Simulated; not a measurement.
## Input and output of a self-consistent single point for a (001) slab of C (cut from a parent of space group no. 227; 12 atoms in the cell) (unnamed code)

Level of theory: PBE, PAW files (plane waves; the unnamed code).

Input:

Input for the unnamed code:
```yaml
crystal:
  lattice:
    - [2.51783000, 0.00000000, 0.00000000]
    - [-2.51783000, 2.51783000, 0.00000000]
    - [0.00000000, 0.00000000, 23.79200000]
  atoms:
    - { symbol: C, position: [0.00000000, 0.50000000, 0.33163200] }
    - { symbol: C, position: [0.50000000, 0.50000000, 0.29421700] }
    - { symbol: C, position: [0.00000000, 0.00000000, 0.40646000] }
    - { symbol: C, position: [0.50000000, 0.00000000, 0.36904400] }
    - { symbol: C, position: [0.00000000, 0.50000000, 0.48129200] }
    - { symbol: C, position: [0.50000000, 0.50000000, 0.44387600] }
    - { symbol: C, position: [0.00000000, 0.00000000, 0.55612400] }
    - { symbol: C, position: [0.50000000, 0.00000000, 0.51870800] }
    - { symbol: C, position: [0.00000000, 0.50000000, 0.63095600] }
    - { symbol: C, position: [0.50000000, 0.50000000, 0.59354000] }
    - { symbol: C, position: [0.00000000, 0.00000000, 0.70578300] }
    - { symbol: C, position: [0.50000000, 0.00000000, 0.66836800] }
basis:
  ecutwfc: 420.0
kpoints:
  mp_grid:
    grid: [15, 15, 1]
hamiltonian:
  xc: pbe
  pseudopotentials:
    paw: { folder: ./paw }
    kind: paw
scf:
  occupations:
    method: cold
    width: 0.05
output:
  forces: true
  eigenvalues: true
  stress: true
```

Output (repeated stretches shortened):

```
WARN dft: RAYON_NUM_THREADS=1 ignored (pool sized by the plan → 1); use --threads N
Pseudopotentials: kind: paw
Pseudopotential: C, paw, valence charge 4
Crystal: 12 atoms, lattice volume = 150.829 Å³
Basis set: ecut = 420 eV, 2927 PW (Γ), exchange–correlation on 36×48×320 points (8 copies of the dense FFT grid, shifted against one another)
Bands: 36, of which v1, the nominal top of the filled ones, is band 24 counted from 1 (23 counted from 0)
Symmetry: 8 space group operations
Space group: Pmma (ITA 51), of the structure as read, at distance tolerance 5.3e-5 Å
k-points: 64 of 225
Initial density: superposition of atomic densities (neutral atoms: chi_scale 0, normalization atom)
Initial wavefunctions: pseudopotential atomic-orbital guess
Eigensolver: davidson
Functional: x = pbe(κ = 0.804, μ = 0.2195149727645171), c = pbe(β = 0.06672455060314922)
SCF iter   1: F=—  HF=-3005.762029 eV  |F-HF|=—  |Δ(HF+E_count)|=         —  Δρ=9.03e-2  dr2=9.05e0  ethr=3.10e-3  ⟨swp⟩=8.2  Hψ=13591  notcnv=0  defer=95
all-band conjugate gradients solve this SCF's bands
preconditioner: auto → none
SCF iter   2: F=—  HF=-3003.578610 eV  |F-HF|=—  |Δ(HF+E_count)|=    2.18e0  S|Δr|=   1.73e-3  Δρ=4.13e-2  dr2=8.36e0  ethr=3.10e-3  ⟨swp⟩=4.1  Hψ=5364  notcnv=0  defer=347
preconditioner: auto → LDOS
SCF iter   3: F=—  HF=-3002.758665 eV  |F-HF|=—  |Δ(HF+E_count)|=   8.20e-1  S|Δr|=    0.00e0  Δρ=9.84e-3  dr2=2.62e-1  ethr=3.10e-3  ⟨swp⟩=4.2  Hψ=4958  notcnv=0  defer=382
SCF iter   4: F=—  HF=-3002.743450 eV  |F-HF|=—  |Δ(HF+E_count)|=   1.52e-2  S|Δr|=    0.00e0  Δρ=2.27e-3  dr2=3.74e-2  ethr=5.46e-4  ⟨swp⟩=3.3  Hψ=4389  notcnv=0  defer=383
SCF iter   5: F=—  HF=-3002.740885 eV  |F-HF|=—  |Δ(HF+E_count)|=   2.57e-3  S|Δr|=    0.00e0  Δρ=8.09e-4  dr2=3.97e-3  ethr=7.79e-5  ⟨swp⟩=2.6  Hψ=2949  notcnv=0  defer=379
SCF iter   6: F=—  HF=-3002.740667 eV  |F-HF|=—  |Δ(HF+E_count)|=   2.18e-4  S|Δr|=    0.00e0  Δρ=3.89e-4  dr2=2.52e-4  ethr=8.27e-6  ⟨swp⟩=2.7  Hψ=3696  notcnv=0  defer=370
SCF iter   7: F=—  HF=-3002.740621 eV  |F-HF|=—  |Δ(HF+E_count)|=   4.58e-5  S|Δr|=    0.00e0  Δρ=1.04e-4  dr2=2.79e-5  ethr=5.25e-7  ⟨swp⟩=2.5  Hψ=4190  notcnv=0  defer=370
SCF iter   8: F=—  HF=-3002.740750 eV  |F-HF|=—  |Δ(HF+E_count)|=   1.29e-4  S|Δr|=    0.00e0  Δρ=2.67e-5  dr2=3.39e-6  ethr=5.81e-8  ⟨swp⟩=2.5  Hψ=3707  notcnv=0  defer=370
SCF iter   9: F=-3002.740750 eV  HF=-3002.740750 eV  |F-HF|=2.01e-8  |Δ(HF+E_count)|=   8.47e-8  S|Δr|=    0.00e0  Δρ=4.13e-6  dr2=6.05e-8  ethr=2.08e-10  ⟨swp⟩=18.1  Hψ=19408  notcnv=0
SCF 1 converged in 9 iterations: F = -3002.740750 eV  dr2 = 6.05e-8
SCF converged after 9 iterations
Stability not checked (fill_not_monotonic)
Free energy (F): -3002.740750 eV
Harris-Foulkes:  -3002.740750 eV  (|F-HF|=2.01e-8)
Internal energy: -3002.740458 eV  (E = F + TS)
E sigma→0 (E₀):  -3002.740653 eV
Entropy (-TS):   -0.000292 eV (-0.024 meV/atom)
Fermi energy:    1.897465 eV
--- Per-component energies (eV) ---
  E_band       = -315.798389
  E_kinetic    = 1055.312950
  E_local      = -39947.130909  (includes V_loc(G=0)·N_el)
  E_nonlocal   = 277.460325
  E_hartree    = 19542.615399
  E_xc         = -564.682523
  E_vxc        = -696.504373  (∫ρ·V_xc dr)
  E_paw        = -1197.747788  (= ΣΔE_a)
  E_vpaw       = -90.117870  (= ΣTr[D̂ρ^β])
  E_aug_tail   = 0.000247  (compensation charges beyond the density's cutoff)
  E_ewald      = 17831.431842
  E_smearing   = -0.000292  (= −TS)
  E_closure    = -0.000000  (closes the sum)
  Σ components = -3002.740750   (vs F -3002.740750, Δ=0.00e0)
--- Forces (eV/Å), atoms counted from 1 ---
  atom   1  C      0.00000000     0.00000000    -2.42375696
  atom   2  C      0.00000000     0.00000000     2.15790998
  atom   3  C      0.00000000     0.00000000    -0.13985425
  atom   4  C      0.00000000     0.00000000     0.23732645
  atom   5  C      0.00000000     0.00000000    -0.01778357
  atom   6  C      0.00000000     0.00000000     0.01826517
  atom   7  C      0.00000000     0.00000000    -0.01826517
  atom   8  C      0.00000000     0.00000000     0.01778357
  atom   9  C      0.00000000     0.00000000    -0.23732645
  atom  10  C      0.00000000     0.00000000     0.13985425
  atom  11  C      0.00000000     0.00000000    -2.15790998
  atom  12  C      0.00000000     0.00000000     2.42375696
  max |Σ_I F_I| component: 0.00e0 eV/Å
--- Stress (GPa, compression-positive) ---
        0.208245       0.000000       0.000000
        0.000000      -6.847889       0.000000
        0.000000       0.000000      -2.765520
  P = ⅓ Tr σ = -3.1351 GPa (-31.351 kbar)
  The stress holds the Pulay correction. Without it, at fixed plane waves, as pw.x and ABINIT print it: P = -3.3957 GPa
--- Band table (eV; the first three rows and the last of 64) ---
  k-point 0: bands = ["-19.5246", "-18.6890", "-17.4461", "-15.8171", "-13.8426", "-11.5831", "-9.1148", "-6.5398", "-4.3261", "-4.3203", "-3.9993", "-3.5474", "-3.5163", "-2.4270", "-2.3352", "-1.6597", "-1.0405", "-0.8362", "0.2978", "0.4281", [...]
  k-point 1: bands = ["-19.4425", "-18.6077", "-17.3665", "-15.7407", "-13.7725", "-11.5387", "-9.0669", "-6.5705", "-4.6846", "-4.4484", "-4.2587", "-3.4856", "-3.4785", "-2.9904", "-2.3754", "-1.4314", "-1.4267", "-1.0064", "0.2443", "0.4335", [...]
  k-point 2: bands = ["-19.1965", "-18.3644", "-17.1285", "-15.5130", "-13.5659", "-11.4243", "-8.9418", "-6.8396", "-5.5066", "-5.4133", "-4.1603", "-4.0589", "-3.5622", "-3.3031", "-2.4694", "-2.2251", "-1.5406", "-0.9103", "-0.6061", "0.2724", [...]
  k-point 63: bands = ["-15.6191", "-14.8924", "-14.5166", "-14.0414", "-13.9718", "-11.5067", "-11.2149", "-10.3130", "-9.6389", "-8.5687", "-7.9202", "-6.8367", "-4.9559", "-3.9916", "-2.9736", "-2.1020", "-1.5452", "-1.5262", "-1.2300", [...]
```

The run converged in 9 iterations.

The starting cell comes from a database of computed structures (which also holds hypothetical and non-ambient phases and stackings), without a prior relaxation at this level. The slab is cut from that crystal, and its faces are unrelaxed. Spin polarisation is off, though cut faces can carry moments; the slab shows no gap. Forces in this geometry exceed 1 eV/Å.
